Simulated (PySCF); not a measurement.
Gas-phase reaction: 2 AlCl3 + 2 O ⇌ Al2O2 + 6 Cl

Method: PySCF energies (xtb for GFN2) plus ideal-gas RRHO corrections (1 bar). 'Table' is the NASA 1993 thermochemical table (part measured, part estimated). After a fit of one offset per element over all species, the range-separated, M06-2X, PBE0/def2-QZVP and CCSD(T)/def2-TZVPP enthalpies, where run, lie to one side of the table for Al2O2 (+36 kJ/mol): a fault of the table's entry, another state or a shared error of the levels is possible; this was not checked at source. S°(298 K) at PBE0/def2-TZVP differs from the NASA 1993 table for Al2O2 (-11 J/mol/K); whether the harmonic model or the table's entry is off was not settled. † marks an energy on the PBE0/def2-TZVP geometry and frequencies; other levels use their own. CCSD(T) freezes the core. Open shells (unrestricted): O (multiplicity 3, electronic degeneracy 9), Cl (multiplicity 2, electronic degeneracy 6); the rest are closed-shell singlets. GFN2 has no spin-polarisation term. Spin-orbit splitting is ignored; it lowers the true energy and changes the entropy of O, Cl. CCSD(T) isn't extrapolated to the basis-set limit; its ΔH°(298 K) is 1005.5 kJ in def2-SVP and 1017.7 kJ in def2-TZVPP. The harmonic model lacks anharmonicity and excited electronic states, which grow with temperature; levels with a mode under 35 cm⁻¹ are left out. Strong static correlation: Al2O2. The table's entry may be an old estimate for AlCl3, Al2O2 (not checked at source). Warning, large T1 diagnostic: Al2O2 (CCSD(T)/def2-SVP†).

```json
[
 {"level": "table", "ΔH°(298 K), kJ": "1004.1", "minus table": "-", "ΔG°(1000 K), kJ": "676.8"},
 {"level": "CCSD(T)/def2-SVP†", "ΔH°(298 K), kJ": "1005.5", "minus table": "1.4", "ΔG°(1000 K), kJ": "677.0"},
 {"level": "GFN2-xTB", "ΔH°(298 K), kJ": "366.9", "minus table": "-637.2", "ΔG°(1000 K), kJ": "41.2"},
 {"level": "PBE/def2-TZVP†", "ΔH°(298 K), kJ": "993.0", "minus table": "-11.1", "ΔG°(1000 K), kJ": "664.5"},
 {"level": "PBE0/def2-QZVP†", "ΔH°(298 K), kJ": "1081.3", "minus table": "77.2", "ΔG°(1000 K), kJ": "752.8"},
 {"level": "r2SCAN/def2-TZVP†", "ΔH°(298 K), kJ": "1083.7", "minus table": "79.6", "ΔG°(1000 K), kJ": "755.2"}
]
```
